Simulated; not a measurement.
System: SrTlBrF2 (perovskite-derived) (P4/mmm).

The structure is tetragonal, space group P4/mmm (No. 123). The conventional cell has a = 4.764 Å, b = 4.764 Å, c = 6.250 Å, α = 90.00°, β = 90.00°, γ = 90.00°. Tl has 4 Br at 3.37 Å nearest. Sr has 4 F at 2.38 Å and 2 Br at 3.13 Å nearest. F has 2 Sr at 2.38 Å nearest. Br has 2 Sr at 3.13 Å and 4 Tl at 3.37 Å nearest. It derives from SrTlF3. Farther neighbours and most contacts between anions are not listed.

```xyz
5
Lattice="4.7638 0.0000 0.0000 0.0000 4.7638 0.0000 0.0000 0.0000 6.2504" Properties=species:S:1:pos:R:3 pbc="T T T"
Tl    0.0000    0.0000    0.0000
Sr    2.3819    2.3819    3.1252
F     0.0000    2.3819    3.1252
Br    2.3819    2.3819    0.0000
F     2.3819    0.0000    3.1252
```

The structure was relaxed with PBE-D3(BJ). The runs that relaxed it are not among those shown. Spin-orbit coupling is left out unless a run names it. PAW set soft_2, made with PBE.

Gaps computed with an electronic-structure code without a self-energy: PBE 3.27 eV, PBE+SOC 2.87 eV, r2SCAN 3.71 eV and HSE06 4.13 eV.

**Question.** What gap should G0W0 on PBE give (4×4×2 mesh, 423 empty bands, screening to 120 eV, default PAW files)?

About 5.13 eV: on its mesh the run moves the gap from 3.27 eV by +1.86 eV. Among the scalar-relativistic levels given, HSE06 is nearest (−1.00 eV). Spin-orbit coupling is not in that value; its −0.40 eV at the PBE level would bring it to about 4.73 eV. Bands and cutoff are finite, so the gap is not at the basis limit. The miss can reach some tenths of an eV and take either sign; the mesh is an error of its own. The 4×4×2 mesh is coarse for this cell (its supercell is 13 Å along the shortest edge). The RPA ε∞ on it, from the PBE start, is 2.47 and 3.27; such meshes misread the long-range screening, most where the gap is narrow. Where an edge is built on 6p states of lead, bismuth or thallium, scalar-relativistic gaps usually stand too wide, by a few tenths to over one eV. The many-body steps are scalar-relativistic: spin-orbit coupling is not in them.

Wall times in the study that this comes from, which may hold more runs than are used here (SrTlBrF2, 5 atoms), all on 4 threads of Arm Neoverse V2, shared host:

| run | level | k-mesh | cutoff | empty bands | screening cutoff | frequencies | wall time |
| --- | --- | --- | --- | --- | --- | --- | --- |
| SCF and bands | PBE | 6×6×4 | 420 eV | – | – | – | 3.4 s |
| G0W0 | PBE | 4×4×2 | 420 eV | 423 | 120 eV | contour deformation | 1.9 min |
| SCF and bands | HSE06 | 4×4×2 | 420 eV | – | – | – | 27 s |
| SCF and bands | PBE, spin-orbit | 6×6×4 | 420 eV | – | – | – | 16 s |
| SCF and bands | r2SCAN | 6×6×4 | 500 eV | – | – | – | 5 s |

[Paths, hosts, dates, memory and timing lines, banners, echoed tables and standing remarks are left out of the program output.]

[Logs are printed without paths, hosts, clocks, repeated set-up lines and the standing remarks that a program may print on its own settings, such as how far it seeks lower states.]

[Runs of the session that timed out or met a known fault of the program may be left out.]

[Cells called generated may have been cut or substituted from an entry of the Crystallography Open Database or the Materials Project.]

[Hosts, paths, dates, database ids (printed as entryN), source tags and the programs' standing remarks are cut or masked in the printed files.]
